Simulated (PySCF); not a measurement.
PySCF input (CCSD(T)/cc-pVDZ):

```python
from pyscf import gto, scf, mp, cc as ccmod

mol = gto.M(
    atom='''
    Al    0.00000000    0.00000000    0.00000000
    Cl    0.00000000    0.00000000    2.00327036
    Cl   -0.00000000   -0.00000000   -2.00327036
    ''',
    basis='cc-pvdz',
    charge=1,
    spin=0,
    verbose=4,
)

mf = scf.RHF(mol)
mf.conv_tol = 1e-10
mf.max_cycle = 100
mf.kernel()
mp2 = mp.MP2(mf, frozen=15).run()
cc = ccmod.CCSD(mf, frozen=15)
cc.max_cycle = 100
cc.kernel()
et = cc.ccsd_t()
print(f'E(CCSD(T)) = {cc.e_tot + et:.9f}')
```

Output:

```
PySCF version 2.14.0

[INPUT] verbose = 4
[INPUT] num. atoms = 3
[INPUT] num. electrons = 46
[INPUT] charge = 1
[INPUT] spin (= nelec alpha-beta = 2S) = 0
[INPUT] symmetry False subgroup None
[INPUT] Mole.unit = angstrom
[INPUT] Symbol           X                Y                Z      unit          X                Y                Z       unit  Magmom
[INPUT]  1 Al     0.000000000000   0.000000000000   0.000000000000 AA    0.000000000000   0.000000000000   0.000000000000 Bohr   0.0
[INPUT]  2 Cl     0.000000000000   0.000000000000   2.003270360000 AA    0.000000000000   0.000000000000   3.785632333859 Bohr   0.0
[INPUT]  3 Cl     0.000000000000   0.000000000000  -2.003270360000 AA    0.000000000000   0.000000000000  -3.785632333859 Bohr   0.0

nuclear repulsion = 154.927882127992
number of shells = 15
number of NR pGTOs = 123
number of NR cGTOs = 54
basis = cc-pvdz
ecp = {}

******** <class 'pyscf.scf.hf.RHF'> ********
method = RHF
initial guess = minao
damping factor = 0
level_shift factor = 0
DIIS = <class 'pyscf.scf.diis.CDIIS'>
diis_start_cycle = 1
diis_space = 8
diis_damp = 0
SCF conv_tol = 1e-10
SCF conv_tol_grad = None
SCF max_cycles = 100
direct_scf = True
direct_scf_tol = 1e-13
Set gradient conv threshold to 1e-05
Initial guess from minao.
init E= -1161.32254795289
  HOMO = -0.475224828178969  LUMO = -0.0888738348933122  gap/eV = 10.51315
cycle= 1 E= -1160.68950302582  delta_E= 0.633  |g|= 0.405  |ddm|= 1.43
  HOMO = -0.714216206961825  LUMO = -0.258784212993829  gap/eV = 12.39294
cycle= 2 E= -1160.75003556563  delta_E= -0.0605  |g|= 0.172  |ddm|= 0.767
  HOMO = -0.714173139545412  LUMO = -0.209448390829298  gap/eV = 13.73426
cycle= 3 E= -1160.75958757408  delta_E= -0.00955  |g|= 0.026  |ddm|= 0.183
  HOMO = -0.70527641307603  LUMO = -0.201330268443237  gap/eV = 13.71307
cycle= 4 E= -1160.75993467196  delta_E= -0.000347  |g|= 0.0062  |ddm|= 0.0376
  HOMO = -0.706839324368324  LUMO = -0.202000409274282  gap/eV = 13.73737
cycle= 5 E= -1160.7599601314  delta_E= -2.55e-05  |g|= 0.0018  |ddm|= 0.00903
  HOMO = -0.706602516309245  LUMO = -0.202140922400317  gap/eV = 13.72710
cycle= 6 E= -1160.75996327161  delta_E= -3.14e-06  |g|= 0.000417  |ddm|= 0.00373
  HOMO = -0.70661587775088  LUMO = -0.202176778133783  gap/eV = 13.72649
cycle= 7 E= -1160.75996345179  delta_E= -1.8e-07  |g|= 8.15e-05  |ddm|= 0.001
  HOMO = -0.706611440168829  LUMO = -0.202176169072008  gap/eV = 13.72638
cycle= 8 E= -1160.75996345798  delta_E= -6.19e-09  |g|= 1.02e-05  |ddm|= 0.00023
  HOMO = -0.706611333870243  LUMO = -0.202176094868534  gap/eV = 13.72638
cycle= 9 E= -1160.75996345805  delta_E= -7.71e-11  |g|= 1.17e-06  |ddm|= 2.99e-05
  HOMO = -0.706611470189079  LUMO = -0.202176105559801  gap/eV = 13.72639
Extra cycle  E= -1160.75996345805  delta_E= -1.14e-12  |g|= 4.2e-07  |ddm|= 2.41e-06
converged SCF energy = -1160.75996345805

******** <class 'pyscf.mp.mp2.RMP2'> ********
nocc = 8, nmo = 39
frozen orbitals 15
E(RMP2) = -1161.06735886507  E_corr = -0.30739540701533
E(SCS-RMP2) = -1161.05676443904  E_corr = -0.296800980981251
E_corr(same-spin) = -0.0831617393505523
E_corr(oppo-spin) = -0.224233667664778

******** <class 'pyscf.cc.ccsd.CCSD'> ********
CC2 = 0
CCSD nocc = 8, nmo = 39
frozen orbitals 15
max_cycle = 100
direct = 0
conv_tol = 1e-07
conv_tol_normt = 1e-05
diis_space = 6
diis_start_cycle = 0
diis_start_energy_diff = 1e+09
Init t2, MP2 energy = -1161.06735887038  E_corr(MP2) -0.307395412329265
Init E_corr(CCSD) = -0.307395412329336
cycle = 1  E_corr(CCSD) = -0.325327325094127  dE = -0.0179319128  norm(t1,t2) = 0.0463747
cycle = 2  E_corr(CCSD) = -0.330726424354137  dE = -0.00539909926  norm(t1,t2) = 0.0146224
cycle = 3  E_corr(CCSD) = -0.33168489846613  dE = -0.000958474112  norm(t1,t2) = 0.00782931
cycle = 4  E_corr(CCSD) = -0.332719868396697  dE = -0.00103496993  norm(t1,t2) = 0.00307292
cycle = 5  E_corr(CCSD) = -0.33260058548251  dE = 0.000119282914  norm(t1,t2) = 0.000531184
cycle = 6  E_corr(CCSD) = -0.332592473246766  dE = 8.11223574e-06  norm(t1,t2) = 0.000134601
cycle = 7  E_corr(CCSD) = -0.332594542201826  dE = -2.06895506e-06  norm(t1,t2) = 3.24267e-05
cycle = 8  E_corr(CCSD) = -0.332594756106547  dE = -2.13904721e-07  norm(t1,t2) = 7.51129e-06
cycle = 9  E_corr(CCSD) = -0.33259466581243  dE = 9.02941168e-08  norm(t1,t2) = 2.24831e-06
CCSD converged
E(CCSD) = -1161.092558123867  E_corr = -0.3325946658124302
CCSD(T) correction = -0.00829251017326153
E(CCSD(T)) = -1161.100850634
```

It need not be the lowest isomer of its formula.
